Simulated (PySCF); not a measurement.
Gas-phase reaction: 3 GaH + 2 CH₃C(CH₃)₂CH₃ + HCl + 2 GaHCl₂ = 5 Ga(CH₃)₂Cl

Energies from PySCF, thermal terms from the rigid-rotor harmonic-oscillator model, ideal gas at 1 bar. † marks an energy on the PBE0/def2-TZVP geometry and frequencies; other levels use their own. MP2 freezes the core. 6-31G* has spherical d functions here. All species are closed-shell singlets. Ga: all electrons, no relativistic terms. Methyl groups turn as free rotors in Ga(CH₃)₂Cl. GaH, GaHCl₂, Ga(CH₃)₂Cl: computed as isolated molecules; such fragments, hydroxides, amides, oligomers or adducts are transient or little studied in the gas. MP2 isn't extrapolated to the basis-set limit; its ΔH°(298 K) is -599.3 kJ in def2-SVP and -721.9 kJ in def2-TZVPP. The harmonic model lacks anharmonicity and excited electronic states, which grow with temperature; levels with a mode under 35 cm⁻¹ are left out. Internal rotation in CH₃C(CH₃)₂CH₃ is treated as a harmonic vibration of one conformer, which makes the entropy rough.

```tsv
level	ΔE electronic, kJ	ΔH°(298 K), kJ	ΔS°(298 K), J/K	ΔG°(1400 K), kJ
HF/6-31G*	-542	-525	-222	-217
MP2/def2-SVP†	-617	-599	-222	-291
MP2/def2-TZVPP†	-740	-722	-222	-414
PBE/def2-SVP	-605	-587	-218	-285
ωB97X-V/def2-TZVP†	-654	-636	-222	-328
```
ΔH° is lowest at MP2/def2-TZVPP† and highest at HF/6-31G*. No reference value is set beside these.
